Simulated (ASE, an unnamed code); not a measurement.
# Ge(100) slab, H on the bottom face, dimerised (64 atoms): support functions against a reference, part 2 of 2

Aim: test how closely localised support functions follow the reference on Ge(100) slab, H on the bottom face, dimerised (64 atoms), and at what cost. A setting counts as converged where the r.m.s. difference of forces stays under 1 % of the r.m.s. force.

unnamed code; Kohn-Sham DFT, PBE, PAW (set soft_2), plane waves.

The cell: 48 Ge and 16 H. Beside vacuum, support functions can miss their usual error bounds without a warning. The main run has no spin polarisation. Sampling is at Γ alone, for a cell whose shortest periodic width is 8 Å.

So far: The structure; Plane-wave single point.

## 3. Distances and neighbours

These statistics describe the geometry on which the runs were made.

Normalised to the volume that the atoms fill. Pair distribution functions g(r), in bins of 0.2 Å:

| r (Å) | total | Ge-Ge | Ge-H | H-H |
| --- | --- | --- | --- | --- |
| 1.40 | 0.80 | 0.00 | 1.22 | 5.50 |
| 1.60 | 1.79 | 0.00 | 3.38 | 8.35 |
| 1.80 | 0.00 | 0.00 | 0.00 | 0.00 |
| 2.00 | 0.00 | 0.00 | 0.00 | 0.00 |
| 2.20 | 0.29 | 0.52 | 0.00 | 0.00 |
| 2.40 | 2.86 | 4.71 | 0.00 | 3.30 |
| 2.60 | 0.66 | 0.95 | 0.00 | 1.87 |
| 2.80 | 0.27 | 0.00 | 0.73 | 0.00 |
| 3.00 | 0.20 | 0.00 | 0.54 | 0.00 |
| 3.20 | 0.71 | 0.35 | 1.37 | 0.00 |
| 3.40 | 0.23 | 0.00 | 0.60 | 0.00 |
| 3.60 | 0.13 | 0.23 | 0.00 | 0.00 |
| 3.80 | 0.22 | 0.40 | 0.00 | 0.00 |
| 4.00 | 3.79 | 5.50 | 0.56 | 7.96 |
| 4.20 | 1.06 | 0.00 | 2.38 | 2.64 |
| 4.40 | 0.44 | 0.27 | 0.64 | 0.84 |
| 4.60 | 1.23 | 2.11 | 0.00 | 0.73 |
| 4.80 | 0.94 | 1.34 | 0.14 | 2.13 |
| 5.00 | 0.35 | 0.14 | 0.73 | 0.00 |
| 5.20 | 0.34 | 0.13 | 0.71 | 0.00 |
| 5.40 | 0.45 | 0.21 | 0.81 | 0.40 |
| 5.60 | 0.94 | 1.19 | 0.00 | 4.26 |
| 5.80 | 0.13 | 0.19 | 0.00 | 0.36 |
| 6.00 | 0.54 | 0.39 | 0.85 | 0.00 |
| 6.20 | 0.96 | 1.69 | 0.03 | 0.00 |
| 6.40 | 0.42 | 0.29 | 0.62 | 0.48 |
| 6.60 | 0.62 | 0.06 | 1.52 | 0.28 |
| 6.80 | 0.51 | 0.55 | 0.30 | 1.38 |

Bonds by pair of elements; cutoffs follow the first minimum of g(r), held within bounds set by covalent radii, and pairs that aren't listed don't count as bonded:

| pair A-B | cutoff (Å) | bonds | mean length (Å) | spread (Å) | shortest (Å) | B about A | A about B |
| --- | --- | --- | --- | --- | --- | --- | --- |
| Ge-Ge | 2.88 | 84 | 2.45 | 0.07 | 2.23 | 3.5 | 3.5 |
| Ge-H | 1.89 | 16 | 1.52 | 0.027 | 1.47 | 0.333 | 1 |

How many atoms have how many bonded neighbours:

| element | mean | 1 | 3 | 4 |
| --- | --- | --- | --- | --- |
| Ge | 3.83 | 0 | 8 | 40 |
| H | 1 | 16 | 0 | 0 |

Bond angles (no mean is given where the spread exceeds 20°):

| angle | count | mean (°) | spread (°) |
| --- | --- | --- | --- |
| Ge-Ge-Ge | 224 | 109 | 7.3 |
| Ge-Ge-H | 32 | 109 | 1.4 |
| H-Ge-H | 8 | 110 | 1.1 |

Bond length by coordination (bonds to H left out):

| element | coordination | atoms | mean bond length (Å) |
| --- | --- | --- | --- |
| Ge | 3 | 8 | 2.45 |
| Ge | 4 | 40 | 2.45 |

For some of the pairs, g(r) has its first main peak near 2.47 Å (Ge-Ge), 1.52 Å (Ge-H) and 1.52 Å (H-H). By these cutoffs 83 % of Ge atoms have 4 and all H atoms have 1 bonded neighbour. The Ge-Ge-Ge angle averages 109° with a spread of 7°.

A closer look about Ge11, which bears the longest force among the free atoms: 15 atoms, nearest first, numbered in the order of the input, with positions taken from that point.

| atom | x | y | z | distance (Å) | bonds | Löwdin charge (e) | Fx | Fy | Fz (eV/Å) |
| --- | --- | --- | --- | --- | --- | --- | --- | --- | --- |
| Ge11 | 0.00 | 0.00 | 0.00 | 0.00 | 4 | 0.00 | 1.95 | 0.88 | -0.36 |
| Ge12 | -1.97 | -0.79 | 0.68 | 2.23 | 3 | 0.14 | -0.82 | -0.77 | 0.49 |
| Ge10 | 0.00 | -1.97 | -1.47 | 2.46 | 4 | 0.08 | -0.14 | -0.35 | -0.46 |
| Ge4 | -0.01 | 2.01 | -1.47 | 2.49 | 4 | 0.07 | 0.05 | 0.00 | 0.17 |
| Ge24 | 1.98 | -0.80 | 1.37 | 2.53 | 3 | -0.07 | 0.25 | 0.72 | 0.46 |
| Ge18 | 2.01 | -3.22 | 0.70 | 3.86 | 3 | 0.13 | -0.53 | 0.72 | 0.43 |
| Ge6 | -1.99 | -3.19 | 1.34 | 3.99 | 3 | -0.07 | -0.15 | -0.70 | 0.43 |
| Ge5 | -0.03 | -3.99 | 0.00 | 3.99 | 4 | 0.00 | -1.07 | -0.39 | -0.29 |
| Ge47 | -3.99 | 0.01 | -0.04 | 3.99 | 4 | 0.00 | -1.36 | -0.41 | 0.44 |
| Ge23 | 4.00 | -0.05 | -0.04 | 4.00 | 4 | 0.00 | -1.71 | 0.85 | -0.01 |
| Ge5 | -0.03 | 4.01 | 0.00 | 4.01 | 4 | 0.00 | -1.07 | -0.39 | -0.29 |
| Ge15 | 2.00 | -2.04 | -2.84 | 4.03 | 4 | 0.00 | 0.00 | 0.52 | -0.56 |
| Ge9 | -2.03 | 2.00 | -2.86 | 4.04 | 4 | 0.02 | 0.12 | 0.05 | -0.11 |
| Ge3 | -2.01 | -2.01 | -2.88 | 4.05 | 4 | 0.00 | 0.03 | -0.22 | -0.13 |
| Ge21 | 2.03 | 2.01 | -2.88 | 4.05 | 4 | 0.03 | -0.15 | -0.28 | 0.34 |

The column of bonds counts only the pairs Ge-Ge within 2.88 Å, Ge-H within 1.89 Å; other neighbours, such as metal atoms beside each other in a compound, aren't counted, and periodic images can show an atom twice.

## 4. Support functions medium

The cell is solved in localised support functions.

This step: Kohn-Sham DFT, PBE, PAW (set soft_2), localised support functions (medium) (unnamed code).

Contents of input.yaml:

```yaml
crystal:
  lattice:
    - [16.00324, 0.0, 0.0]
    - [0.0, 8.00162, 0.0]
    - [0.0, 0.0, 17.95585]
  atoms:
    [... the 64 atom lines of step 2 ...]
kpoints:
  mp_grid: { grid: [1, 1, 1] }
hamiltonian:
  xc: pbe
scf:
  occupations: { method: gaussian, width: 0.05 }
  eigensolver: { kind: { support_functions: { accuracy: medium } } }
  mixing: { beta: 0.4 }
  max_iter: 150
output:
  forces: true
  eigenvalues: true
```

Run with:

```sh
dft run input.yaml --threads 8 --pin off --max-ram 15872MiB --backend cpu --events-out ev --progress --plain --runs-dir out
```

Numbers of over 12 decimals in the logs are rounded to 6 here.

Log:

```text
Warning: scf.eigensolver.kind.support_functions: disabling space-group detection — the functions' gradient is summed over unrotated k-points, so no spatial operation reduces the k-mesh or symmetrises the density; time reversal is kept, so that k and −k are solved as one point where they differ and the mesh holds both, and exact exchange and, on two spinor components, a DFT+U term hold to it where the run has them: [...]
settings of this run that can trade accuracy for cost: scf.eigensolver.kind.support_functions [...]
[...]
Crystal: 64 atoms, lattice volume = 2299.280 Å³
Basis set: ecut = 420 eV, 44931 PW (Γ), exchange–correlation on 216×108×250 points (8 copies of the dense FFT grid, shifted against one another)
Bands: 413, of which v1, the nominal top of the filled ones, is band 344 counted from 1 (343 counted from 0)
Symmetry: 1 space group operations
k-points: 1
[...]
SCF iter   1: F=—  HF=-206381.110830 eV  |F-HF|=—  |Δ(HF+E_count)|=         —  Δρ=3.01e-2  dr2=1.98e1  ethr=1.00e-1
[...]
SCF iter  14: F=-206389.212178 eV  HF=-206389.212139 eV  |F-HF|=3.83e-5  |Δ(HF+E_count)|=   2.21e-4  Δρ=4.84e-6  dr2=1.24e-6  ethr=8.64e-10
SCF 1 converged in 14 iterations: F = -206389.214016 eV  dr2 = 1.24e-6
[...]
SCF converged after 14 iterations
Stability not checked: this state was not tested for a lower state beside it, because the mixer in use, unlike msr1, does not test its closes by its own steps (another_mixer; see scf.mixing.algorithm and scf.lower_state_search)
Free energy (F): -206389.214016 eV
[...]
Internal energy: -206389.136863 eV  (E = F + TS)
E sigma→0 (E₀):  -206389.175439 eV
Entropy (-TS):   -0.077153 eV (-1.206 meV/atom)
Fermi energy:    1.473188 eV
[...]
--- Forces (eV/Å), atoms counted from 1 ---
  atom   1  Ge    -0.02590004    -0.59606535     0.54613391
  atom   2  Ge     0.14983126     0.01011291     0.14633226
  atom   3  Ge     0.03279572    -0.22392050    -0.12963063
  atom   4  Ge     0.05353296    -0.00273657     0.17175601
  atom   5  Ge    -1.07052921    -0.39120230    -0.28967579
  atom   6  Ge    -0.14566315    -0.69660283     0.42994597
  atom   7  Ge    -0.18820105     0.30129391    -0.04393724
  atom   8  Ge     0.37409786    -0.08909106     0.02680881
  atom   9  Ge     0.12313564     0.05496273    -0.11422453
  atom  10  Ge    -0.14045546    -0.35240560    -0.46170080
  atom  11  Ge     1.94814271     0.87725954    -0.35579690
  atom  12  Ge    -0.81532009    -0.77156014     0.48856827
  atom  13  Ge    -0.32390136    -0.77131766     1.21088255
  atom  14  Ge     0.27422113     0.45463665    -0.52930160
[...]
atom  63  H      0.03394536    -0.06875244    -0.35116745
  atom  64  H      0.04403045    -0.50090990    -0.68202267
  max |Σ_I F_I| component: 3.93e-3 eV/Å
--- Band table (eV) ---
[...]
```

The job ended after 46 s (8 threads of Intel Xeon Platinum 8488C (Sapphire Rapids), shared host; peak memory 3.7 GiB; 5.8 min of CPU time).

The program notes that the band table was not solved further than the SCF left it and it switched symmetry off. Further notices: vacuum switching off with vacuum.

Keys that differ from the reference: support_functions.accuracy = "medium", scf.max_iter = 150 and scf.mixing.beta = 0.4.

Forces differ from the reference by 0.99 meV/Å r.m.s., 0.21 % of their size, well within a tolerance of 1 %; the energy by -1.6 meV/atom. It took 46 s and 14 cycles; the reference's time can't be set against it, since the two runs asked for unlike analyses.

## 5. All settings compared

Differences are against the plane-wave reference (Kohn-Sham DFT, PBE, PAW (set soft_2), plane waves), whose r.m.s. force component is 0.482 eV/Å. Energies are set beside the reference only for runs with its functional, potentials and electron count. Times are for 8 threads of Intel Xeon Platinum 8488C (Sapphire Rapids), shared host. The reference's time includes the DOS and grids, which some other runs skip.

| run | Δ force, r.m.s. (meV/Å) | share of r.m.s. force (%) | Δ energy (meV/atom) | cycles | time | host memory (GiB) |
| --- | --- | --- | --- | --- | --- | --- |
| reference | - | - | - | 15 | 15 s | 2.9 |
| support functions medium | 0.994 | 0.206 | -1.63 | 14 | 46 s | 3.7 |

## 6. What came out

```json
{"free energy per atom": "-3224.8298 eV/atom", "r.m.s. force component": "0.4821 eV/Å", "wall time of the 2 DFT runs": "61 s"}
```

Against plane waves at 420 eV, the forces differ by 0.99 meV/Å (0.21 %) with support functions medium. At 64 atoms the run with support functions medium takes roughly 3.0 times the time of plane waves (whose run also made extra analyses, so the like-for-like ratio is larger), in 14 SCF cycles against 15. Differences between support functions and plane waves include what basis error the plane-wave run still has.

4 levels are partly filled by over 2 % (at Γ alone), and the list of levels jumps by 0.87 eV between +0.02 and +0.89 eV: the Fermi level sits among few, sparse states, as at a band edge, among defect levels or in a metal whose levels bunch into shells on a coarse mesh. Counting bonds as in the table, 83 % of Ge atoms have 4 and all H atoms have 1 bonded neighbour.

**Limits.** The geometry was built by rule, was displaced at random and isn't relaxed at this level: its force components are 0.48 eV/Å r.m.s. The slab bears a dipole and has periodic images along its normal, so a spurious field crosses the vacuum.

[Logs are printed without paths, hosts, clocks, repeated set-up lines and the standing remarks that a program may print on its own settings, such as how far it seeks lower states.]

[Hosts, paths, dates, database ids (printed as entryN), source tags and the programs' standing remarks are cut or masked in the printed files.]
